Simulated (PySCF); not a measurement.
Gas-phase reaction: 5 H₂Se + 2 C₂H₆ + 2 C₃H₄ (propyne) → 5 Se(CH₃)₂

Energies from PySCF, thermal terms from the rigid-rotor harmonic-oscillator model, ideal gas at 1 bar. † marks an energy on the PBE0/def2-TZVP geometry and frequencies; other levels use their own. MP2 and CCSD(T) freeze the core. 6-31G* has spherical d functions here. All species are closed-shell singlets. Se: all electrons, no relativistic terms. MP2 isn't extrapolated to the basis-set limit; its ΔH°(298 K) is -250.3 kJ in def2-SVP and -377.3 kJ in def2-TZVPP. CCSD(T) isn't extrapolated to the basis-set limit; its ΔH°(298 K) is -214.8 kJ in def2-SVP and -341.2 kJ in def2-TZVPP. The harmonic model lacks anharmonicity and excited electronic states, which grow with temperature; levels with a mode under 35 cm⁻¹ are left out. Internal rotation in C₂H₆, Se(CH₃)₂ is treated as a harmonic vibration of one conformer, which makes the entropy rough.

```tsv
level	ΔE electronic, kJ	ΔH°(298 K), kJ	ΔS°(298 K), J/K	ΔG°(600 K), kJ
BLYP/def2-TZVP†	-336	-241	-545	86
CCSD(T)/def2-TZVPP†	-436	-341	-545	-14
HF/6-31G*	-384	-278	-551	53
MP2/def2-TZVPP†	-472	-377	-545	-51
PBE0/def2-TZVP	-473	-378	-545	-52
r2SCAN/def2-TZVP†	-462	-367	-545	-41
ωB97M-V/def2-TZVP†	-443	-348	-545	-21
ωB97X-V/def2-TZVP†	-476	-381	-545	-54
```
ΔH° is lowest at ωB97X-V/def2-TZVP† and highest at BLYP/def2-TZVP†. No reference value is set beside these.
